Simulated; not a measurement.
## Decaying states in the gap of Li2PCN

A new crystal, Li2PCN: structure, gap and complex bands. It is built by putting P for part of the N in the Li2CN2 structure of space group I4/mmm, with the volume rescaled by atomic radii. The parent structure comes from the Materials Project.

Method: PBEsol DFT, plane waves, PAW files, in the first sound run; inputs show where later runs differ.

This is a report of a sequence of runs, with most program output left out.

The structure was built from a prototype and need not be the compound's stable phase.

**1. Set-up**

Symmetry: I4mm, No. 107, tetragonal system. Conventional cell: a = 3.787 Å, b = 3.787 Å, c = 9.065 Å, α = 90.00°, β = 90.00°, γ = 90.00°. Li has 2 P at 2.13 Å and 2 N at 2.13 Å nearest. Nearest to C lie 1 N at 1.28 Å and 1 P at 1.28 Å. N has 1 C at 1.28 Å and 4 Li at 2.13 Å nearest. P has 1 C at 1.28 Å and 4 Li at 2.13 Å nearest. It derives from Li2CN2. P for part of the N in the Li2CN2 structure of space group I4/mmm. Farther neighbours and most contacts between anions are not listed.

**2. Cell and atoms at rest**

The substituted atoms don't fit the parent's cell, so cell and atoms relax together. A small smearing keeps the run stable in case the gap closes on the way.

Contents of input.yaml:

```yaml
crystal:
  lattice:
    - [-1.8934150704, 1.8934150704, 4.5327235558]
    - [1.8934150704, -1.8934150704, 4.5327235558]
    - [1.8934150704, 1.8934150704, -4.5327235558]
  atoms:
    - { symbol: Li, position: [0.25, 0.75, 0.5] }
    - { symbol: Li, position: [0.75, 0.25, 0.5] }
    - { symbol: C, position: [0.0, 0.0, 0.0] }
    - { symbol: "N", position: [0.14128395, 0.14128395, 0.0] }
    - { symbol: P, position: [0.85871605, 0.85871605, 0.0] }
kpoints:
  mp_grid: { grid: [8, 8, 8] }
scf:
  occupations: { method: gaussian, width: 0.03 }
hamiltonian:
  xc: pbesol
output:
  forces: true
  stress: true
relax:
  f_tol: 0.02
  max_steps: 60
  cell: {}
```

Run with:

```sh
dft run input.yaml --threads 2 --pin off --max-ram 4096MiB --backend cpu --events-out ev --progress --plain --runs-dir out
```

Elapsed: 50 s, on 2 threads of Arm Neoverse V2, shared host; peak memory 0.43 GiB.

The steps of the relaxation:

```
step  energy less that of the first step (eV)  largest force component (eV/Å)  pressure (GPa)  volume (Å³)
   1                                   0.0000                         38.9104           47.00        65.00
   2                                  -4.5901                         13.2447           17.74        71.07
   3                                  -5.6152                          4.4487            7.26        76.74
   4                                  -5.8137                          1.3846           -1.58        83.03
   5                                  -5.8535                          0.5076            0.31        82.08
   6                                  -5.8695                          0.2554            0.68        82.33
   7                                  -5.8728                          0.0950            0.19        83.71
   8                                  -5.8727                          0.0225            0.00        84.02
   9                                  -5.8727                          0.0024            0.00        84.04
 10*                                  -5.9586                          0.0352            1.14        84.04
  11                                  -5.9711                          0.1884            0.58        87.61
  12                                  -5.9712                          0.0839           -0.03        89.31
  13                                  -5.9712                          0.0101           -0.01        89.33
 14*                                  -5.9810                          0.0120            0.02        89.33
  15                                  -5.9808                          0.0122           -0.01        89.74
 16*                                  -5.9813                          0.0121           -0.01        89.74
```

Relaxation steps marked * repeat the geometry before them on a plane-wave basis chosen anew for their cell, so energy and pressure can jump there.

Forces are held to the 8 operations that the run works with; a distortion that breaks them can't arise in this run.

| cell as run | before | after | change |
| --- | --- | --- | --- |
| a (Å) | 5.265 | 5.686 | +8.0 % |
| b (Å) | 5.265 | 5.686 | +8.0 % |
| c (Å) | 5.265 | 5.686 | +8.0 % |
| α (°) | 137.84 | 135.27 | -1.9 % |
| β (°) | 137.84 | 135.27 | -1.9 % |
| γ (°) | 61.14 | 65.11 | +6.5 % |
| volume (Å³/atom) | 13.00 | 17.95 | +38.1 % |

The atoms that moved most (Å, as changes of fractional coordinates times the final cell):

| atom | dx | dy | dz | length |
| --- | --- | --- | --- | --- |
| C3 | 0.000 | 0.000 | 0.242 | 0.242 |
| Li2 | 0.000 | 0.000 | -0.132 | 0.132 |
| Li1 | 0.000 | 0.000 | -0.132 | 0.132 |
| N4 | 0.000 | 0.000 | 0.100 | 0.100 |
| P5 | 0.000 | 0.000 | -0.079 | 0.079 |

Final coordinates:

```cif
data_structure
_symmetry_space_group_name_H-M 'P 1'
_symmetry_Int_Tables_number 1
_cell_length_a 5.6862
_cell_length_b 5.6862
_cell_length_c 5.6862
_cell_angle_alpha 135.273
_cell_angle_beta 135.273
_cell_angle_gamma 65.106
_cell_volume 89.74
loop_
_atom_site_label
_atom_site_type_symbol
_atom_site_fract_x
_atom_site_fract_y
_atom_site_fract_z
_atom_site_occupancy
Li1 Li 0.23625 0.73625 0.50000 1
Li2 Li 0.73625 0.23625 0.50000 1
C3 C 0.02528 0.02528 0.00000 1
N4 N 0.15172 0.15172 0.00000 1
P5 P 0.85050 0.85050 0.00000 1
```

This step gave:

| Property | Result |
| --- | --- |
| free energy | -1772.5014 eV |
| Fermi energy | 2.752 eV |
| pressure | -0.01201 GPa |

The largest force component on a free atom ends at 0.012 eV/Å.

**3. Band edges**

The energy window and the wavevectors of the next steps follow from the band edges, so these are searched first, off the mesh as well.

Contents of input.yaml:

```yaml
crystal:
  lattice:
    - [-2.1635005789, 2.1635005789, 4.7928866212]
    - [2.1635005789, -2.1635005789, 4.7928866212]
    - [2.1635005789, 2.1635005789, -4.7928866212]
  atoms:
    - { symbol: Li, position: [0.2362489276, 0.7362489276, 0.5] }
    - { symbol: Li, position: [0.7362489276, 0.2362489276, 0.5] }
    - { symbol: C, position: [0.0252820524, 0.0252820524, 0.0] }
    - { symbol: "N", position: [0.1517219502, 0.1517219502, 0.0] }
    - { symbol: P, position: [0.8504981422, 0.8504981422, 0.0] }
kpoints:
  mp_grid: { grid: [8, 8, 8] }
  band_path: { path: [VBM, CBM], npoints: 30 }
scf:
  occupations: { method: fixed }
hamiltonian:
  xc: pbesol
output:
  eigenvalues: true
  write_potential: true
  write_density: true
  volumetric_format: npy
  elf: true
```

It took 7.9 s on 2 threads; peak memory 0.4 GiB; 15 s of CPU time.

Numbers from this step:

| Item | Value |
| --- | --- |
| Fermi energy | 1.685 eV |
| gap on the k-mesh | 2.132 eV |
| gap on path | 2.132 eV, by band count; negative where bands overlap |
| direct gap on path | 2.132 eV |
| edge places on path | 0, 0 1/A along the path |

Levels at VBM (eV): -5.37, -5.08, -4.84, -4.84, 0.00, 0.00, 2.13, 2.57, 2.57, 5.88, 6.56.

Electrostatic potential energy in the ac plane of the conventional cell at fractional y = 0.000, with atoms of Li and C and N and P within 0.2 Å of it. With pseudopotentials it is smooth inside the atoms' cores, unlike the true potential.

Ten even steps from '_' (-61 eV) to '@' (7 eV), each cell a mean:
```
==**%%@@@@@@@@@@@@@@@@@@##==
++**%%@@@@@@@@@@@@@@@@@@##++
__..**%%@@@@@@@@@@@@@@##==__
____==%%@@@@@@@@@@@@@@##::__
..::**%%@@%%####%%@@@@%%==..
**##%%@@%%##++==**%%@@@@%%##
@@@@@@@@%%**==--++%%@@@@@@@@
@@@@@@@@@@%%##**##%%@@@@@@@@
@@@@@@@@@@@@@@%%@@@@@@@@@@@@
@@@@@@@@@@@@@@@@@@@@@@@@@@@@
@@@@@@@@@@@@@@@@@@@@@@@@@@@@
@@@@@@@@@@@@@@@@@@@@@@@@@@@@
@@@@@@@@@@@@@@@@@@@@@@@@@@@@
@@@@@@@@@@@@@@@@@@@@@@@@@@@@
@@@@@@@@@@@@@@@@@@@@@@@@@@@@
@@@@@@@@@@@@@@@@@@@@@@@@@@@@
@@@@@@@@@@%%####%%@@@@@@@@@@
@@@@@@@@@@##++==**%%@@@@@@@@
##%%@@@@%%**==--++%%@@@@@@##
__--##@@@@%%##**##%%@@@@**..
__::##@@@@@@@@%%@@@@@@%%++__
::++%%@@@@@@@@@@@@@@@@@@##--
__--##@@@@@@@@@@@@@@@@%%++..
__..##@@@@@@@@@@@@@@@@%%++__
```
Columns run along a (4.3 Å; values clipped at the 3rd and 97th percentile), rows up along c (9.6 Å), edges of the conventional cell, whose origin can differ from the input's. Atoms in or near the plane, at fractional coordinates: Li at (0.50, 0.24), Li at (0.50, 0.74), C at (0.00, 0.03), N at (0.00, 0.15), P at (0.00, 0.85).

Valence density in the ac plane of the conventional cell at fractional y = 0.000, with atoms of Li and C and N and P within 0.2 Å of it. It is the smooth field of the valence electrons, not physical close to the nuclei.

Ten steps, logarithmic in the rise over the least value, from '_' (0.0 e/Å³) to '@' (6.6 e/Å³), each cell a mean:
```
##**==--..________..::==++**
**++==--::..______..::==++**
========::....__..::--==++==
..==++==--::......::--==++--
==++++==--::--==::::--==++==
======--::==%%@@##--::--====
::::::::..++@@@@##--..::::::
......____..==++--..____....
____________________________
____________________________
____________________________
____________________________
____________________________
____________________________
____________________________
____________......__________
....______..--==::..______..
----::....==%%@@##::....::--
**++==::..++@@@@##--::--==**
%%##++--::::==++--..::==**%%
%%%%**--::..______..::==##%%
%%##++--..________..::==**%%
##**++--..________..::==**##
##**++--..________..::==**##
```
Columns run along a (4.3 Å), rows up along c (9.6 Å), edges of the conventional cell, whose origin can differ from the input's. Atoms in or near the plane, at fractional coordinates: Li at (0.50, 0.24), Li at (0.50, 0.74), C at (0.00, 0.03), N at (0.00, 0.15), P at (0.00, 0.85).

ELF in the ac plane of the conventional cell at fractional y = 0.000, with atoms of Li and C and N and P within 0.2 Å of it. It is the smooth field of the valence electrons, not physical close to the nuclei.

Values, 24 rows by 14 columns, each cell a mean:
```
0.82 0.82 0.75 0.57 0.34 0.14 0.04 0.02 0.07 0.23 0.44 0.67 0.80 0.83
0.75 0.73 0.69 0.61 0.48 0.29 0.09 0.05 0.17 0.39 0.54 0.64 0.71 0.73
0.14 0.33 0.67 0.76 0.72 0.50 0.15 0.08 0.30 0.63 0.75 0.74 0.52 0.19
0.01 0.27 0.78 0.89 0.83 0.49 0.11 0.05 0.24 0.70 0.88 0.87 0.60 0.06
0.28 0.61 0.88 0.90 0.66 0.19 0.16 0.21 0.11 0.38 0.83 0.91 0.81 0.42
0.72 0.80 0.85 0.75 0.28 0.20 0.75 0.88 0.50 0.13 0.53 0.84 0.84 0.76
0.63 0.65 0.65 0.45 0.10 0.31 0.93 0.98 0.71 0.10 0.23 0.59 0.66 0.64
0.31 0.32 0.28 0.15 0.03 0.08 0.44 0.55 0.27 0.03 0.07 0.22 0.31 0.32
0.08 0.08 0.06 0.03 0.01 0.01 0.02 0.03 0.01 0.01 0.01 0.04 0.07 0.08
0.01 0.01 0.01 0.00 0.00 0.00 0.00 0.00 0.00 0.00 0.00 0.01 0.01 0.01
0.00 0.00 0.00 0.00 0.00 0.00 0.00 0.00 0.00 0.00 0.00 0.00 0.00 0.00
0.00 0.00 0.00 0.00 0.00 0.01 0.01 0.01 0.01 0.00 0.00 0.00 0.00 0.00
0.00 0.00 0.01 0.01 0.01 0.01 0.02 0.02 0.02 0.01 0.01 0.01 0.00 0.00
0.00 0.00 0.01 0.02 0.03 0.03 0.04 0.04 0.04 0.03 0.02 0.01 0.01 0.00
0.01 0.01 0.01 0.03 0.04 0.05 0.06 0.06 0.06 0.05 0.03 0.02 0.01 0.01
0.03 0.02 0.02 0.03 0.04 0.04 0.04 0.04 0.04 0.04 0.03 0.02 0.02 0.02
0.23 0.17 0.08 0.04 0.02 0.04 0.16 0.22 0.09 0.02 0.03 0.06 0.13 0.22
0.74 0.65 0.45 0.17 0.03 0.24 0.80 0.88 0.58 0.07 0.07 0.30 0.55 0.70
0.88 0.87 0.79 0.49 0.08 0.30 0.93 0.99 0.69 0.09 0.23 0.66 0.84 0.88
0.51 0.75 0.84 0.70 0.26 0.07 0.40 0.54 0.22 0.09 0.48 0.79 0.82 0.63
0.24 0.60 0.75 0.66 0.40 0.08 0.02 0.03 0.03 0.20 0.54 0.72 0.73 0.42
0.75 0.78 0.72 0.56 0.34 0.12 0.01 0.00 0.04 0.21 0.44 0.64 0.77 0.77
0.45 0.61 0.67 0.52 0.28 0.09 0.01 0.00 0.03 0.16 0.39 0.61 0.66 0.51
0.23 0.51 0.67 0.55 0.29 0.09 0.02 0.01 0.04 0.16 0.41 0.63 0.64 0.37
```
Columns run along a (4.3 Å), rows up along c (9.6 Å), edges of the conventional cell, whose origin can differ from the input's. Atoms in or near the plane, at fractional coordinates: Li at (0.50, 0.24), Li at (0.50, 0.74), C at (0.00, 0.03), N at (0.00, 0.15), P at (0.00, 0.85).

The searched edges give 2.13 eV, as on the mesh.

**4. Decaying states in the gap**

This step: PBEsol DFT, plane waves, PAW files; complex bands by layer matching along the plane's normal.

The same crystal is laid in a cell whose first two vectors span the (001) plane (indices of the standard conventional cell, whose axes can be ordered otherwise than in the bulk input). At fixed energy and wavevector in the plane the solver finds all kz, real and complex. A few wavevectors are listed, (0, 0) and (0.5, 0) in units of the plane's reciprocal vectors; the slowest state needn't be among them.

Contents of input.yaml:

```yaml
crystal:
  lattice:
    - [4.327001158, 0.0, 0.0]
    - [0.0, 4.327001158, 0.0]
    - [2.163500579, 2.163500579, 4.792886621]
  atoms:
    - { symbol: Li, position: [0.2637510724, 0.7637510724, 0.4724978552] }
    - { symbol: Li, position: [0.7637510724, 0.2637510724, 0.4724978552] }
    - { symbol: C, position: [0.9747179476, 0.9747179476, 0.0505641048] }
    - { symbol: "N", position: [0.8482780498, 0.8482780498, 0.3034439004] }
    - { symbol: P, position: [0.1495018578, 0.1495018578, 0.7009962844] }
kpoints:
  mp_grid: { grid: [6, 6, 6] }
scf:
  occupations: { method: fixed }
hamiltonian:
  xc: pbesol
output:
  eigenvalues: true
  transmission:
    leads: [[0, 0]]
    kpoints: [[0.0, 0.0], [0.5, 0.0]]
    e_range: [-1.0, 3.13]
    de: 0.1
```

Wall time 13 s (2 threads); peak memory 0.44 GiB; 19 s of CPU time.

Numbers from this step:

```yaml
free_energy: -1772.5015 eV
level_to_which_the_leads_are_filled: 1.066 eV from the Fermi level
decay_constant_at_the_filling_level_zone_centre: 0.2341 Å⁻¹
decay_constant_at_the_filling_level_slowest_listed_point: 0.2341 Å⁻¹
```

K parallel (0, 0); values up to 1.5 1/Å, a degenerate pair printed once or twice; energies at which all values exceed this have no row. Im kz of the slowest decaying states against energy, zero at the highest filled level on the SCF mesh:

```csv
energy (eV),decay 1 (Å⁻¹),decay 2 (Å⁻¹),decay 3 (Å⁻¹),decay 4 (Å⁻¹)
-1.00,0.534,0.753,1.49,-
-0.80,0.538,0.734,1.48,-
-0.70,0.538,0.725,1.47,-
-0.50,0.539,0.705,1.46,1.49
-0.30,0.538,0.684,1.44,1.47
-0.20,0.537,0.673,1.43,1.46
0.00,0.00526,0.534,0.651,1.42
0.10,0.0994,0.532,0.639,1.41
0.30,0.161,0.527,0.614,1.39
0.50,0.195,0.521,0.587,1.38
0.60,0.207,0.517,0.572,1.37
0.80,0.223,0.509,0.542,1.35
1.00,0.232,0.500,0.507,1.33
1.10,0.234,0.489,0.494,1.32
1.30,0.234,0.447,0.483,1.30
1.50,0.229,0.398,0.470,1.29
1.60,0.224,0.370,0.463,1.28
1.80,0.210,0.300,0.448,1.26
2.00,0.190,0.195,0.431,1.24
2.10,0.0979,0.176,0.422,1.23
2.30,0.139,0.402,1.21,1.25
2.40,0.113,0.391,1.20,1.24
2.60,0.367,1.17,1.22,1.44
2.80,0.0867,0.339,1.15,1.21
2.90,0.176,0.322,1.14,1.20
3.10,0.277,1.12,1.18,1.39
```

K parallel (0, 0). Table of Re kz of states that move upwards by energy, zero at the highest filled level on the SCF mesh:

```csv
energy (eV),channel 1 (Å⁻¹),channel 2 (Å⁻¹),channel 3 (Å⁻¹)
-1.00,0.165,0.165,-
-0.90,0.220,0.220,-
-0.80,0.267,0.267,-
-0.70,0.308,0.308,-
-0.60,0.347,0.347,-
-0.40,0.422,0.422,-
-0.30,0.460,0.460,-
-0.20,0.501,0.501,-
-0.10,0.550,0.550,-
0.00,-,-,-
0.10,-,-,-
0.20,-,-,-
0.30,-,-,-
0.40,-,-,-
0.60,-,-,-
0.70,-,-,-
0.80,-,-,-
0.90,-,-,-
1.00,-,-,-
1.10,-,-,-
1.20,-,-,-
1.30,-,-,-
1.40,-,-,-
1.50,-,-,-
1.70,-,-,-
1.80,-,-,-
1.90,-,-,-
2.00,-,-,-
2.10,-,-,-
2.20,-0.510,-,-
2.30,-0.421,-,-
2.40,-0.350,-,-
2.50,-0.285,-,-
2.70,-0.551,-0.551,-0.134
2.80,-0.514,-0.514,-
2.90,-0.483,-0.483,-
3.00,-0.454,-0.454,-
3.10,-0.428,-0.428,-
```

K parallel (0.5, 0); values up to 1.5 1/Å, a degenerate pair printed once or twice; energies at which all values exceed this have no row. The Im kz of the slowest decaying states by energy, zero at the highest filled level on the SCF mesh:

```csv
energy (eV),decay 1 (Å⁻¹),decay 2 (Å⁻¹),decay 3 (Å⁻¹)
-1.00,0.246,0.717,1.14
-0.80,0.319,0.651,1.12
-0.60,0.360,0.529,1.09
-0.40,0.389,0.492,1.07
-0.20,0.409,0.599,1.05
0.00,0.423,0.637,1.02
0.20,0.434,0.655,0.999
0.40,0.441,0.664,0.975
0.60,0.445,0.666,0.950
0.80,0.447,0.664,0.924
1.00,0.446,0.658,0.898
1.10,0.444,0.654,0.885
1.30,0.440,0.643,0.858
1.50,0.433,0.630,0.830
1.70,0.423,0.614,0.801
1.90,0.410,0.595,0.771
2.10,0.393,0.573,0.740
2.30,0.372,0.547,0.708
2.50,0.346,0.516,0.674
2.70,0.312,0.476,0.638
2.90,0.263,0.423,0.600
3.10,0.184,0.336,0.558
```

At the listed wavevectors the last open channel is at -0.10 eV and the next at +2.20 eV on the grid. At +1.10 eV, the grid energy nearest the filling level (the middle of the gap on the SCF mesh), the slowest state at the listed wavevectors decays with κ = 0.234 Å⁻¹, its amplitude falling by e over 4.3 Å. Through 1 nm of this crystal that state's transmission falls by exp(−2 × 0.234 Å⁻¹ × 10 Å) = 0.0093.

**5. Decay over the two-dimensional zone**

The listed points could miss the slowest state, so one energy near mid-gap is solved on a mesh of 8×8.

Edit input.yaml of step 4 so:

```diff
@@ -19,6 +19,2 @@
   eigenvalues: true
-  transmission:
-    leads: [[0, 0]]
-    kpoints: [[0.0, 0.0], [0.5, 0.0]]
-    e_range: [-1.0, 3.13]
-    de: 0.1
+  transmission: { leads: [[0, 0]], kmesh: [8, 8], e_range: [1.07, 1.08], de: 0.05 }
```

Run time: 8.7 s. Hardware: 2 threads; peak memory 0.48 GiB; 17 s of CPU time.

This step gave:

- least decay constant on the mesh: 0.2337 Å⁻¹

Slowest decay constant (1/Å; 0 where a channel is open) over k1 and k2. At 1.0700 eV from the Fermi level.

Ten even steps from '0' (0.234) to '9' (0.445):
```
32236322
42112112
73100013
96200026
73100013
42112112
32236322
23479743
```
Columns: k1 (b1) from -0.5 to 0.375; rows upwards: k2 (b2) from -0.5 to 0.375.

The least value on the mesh is 0.234 Å⁻¹ at +1.07 eV. At that energy the listed points give about 0.234 Å⁻¹ by interpolation, so the mesh holds no clearly slower state.

**6. Band edges at another level**

This step: LDA DFT, plane waves, PAW files.

The edges again with LDA, at the same atoms.

Contents of input.yaml:

```yaml
crystal:
  lattice:
    - [-2.1635005789, 2.1635005789, 4.7928866212]
    - [2.1635005789, -2.1635005789, 4.7928866212]
    - [2.1635005789, 2.1635005789, -4.7928866212]
  atoms:
    - { symbol: Li, position: [0.2362489276, 0.7362489276, 0.5] }
    - { symbol: Li, position: [0.7362489276, 0.2362489276, 0.5] }
    - { symbol: C, position: [0.0252820524, 0.0252820524, 0.0] }
    - { symbol: "N", position: [0.1517219502, 0.1517219502, 0.0] }
    - { symbol: P, position: [0.8504981422, 0.8504981422, 0.0] }
kpoints:
  mp_grid: { grid: [8, 8, 8] }
  band_path: { path: [VBM, CBM], npoints: 30 }
scf:
  occupations: { method: fixed }
hamiltonian:
  xc: lda
output:
  eigenvalues: true
```

The job ended after 7.5 s (2 threads; peak memory 0.39 GiB).

This step gave:

```
free energy        : -1747.3046 eV
Fermi energy       : 1.510 eV
gap on the k-mesh  : 1.918 eV
gap on path        : 1.918 eV, by band count; negative where bands overlap
direct gap on path : 1.918 eV
```

Levels at VBM (eV): -5.34, -5.07, -4.87, -4.87, 0.00, 0.00, 1.92, 2.50, 2.50, 5.78, 6.44.

The searched edges give 1.92 eV, as on the mesh.

For the gap on path, step 3 gave 2.13 eV; this run, with LDA, gives 1.92 eV.

(Part 1 of 2 ends here.)

[Logs are printed without paths, hosts, clocks, repeated set-up lines and the standing remarks that a program may print on its own settings, such as how far it seeks lower states.]

[Hosts, paths, dates, database ids (printed as entryN), source tags and the programs' standing remarks are cut or masked in the printed files.]

[New means built here by substitution; the compound itself may be known and measured.]
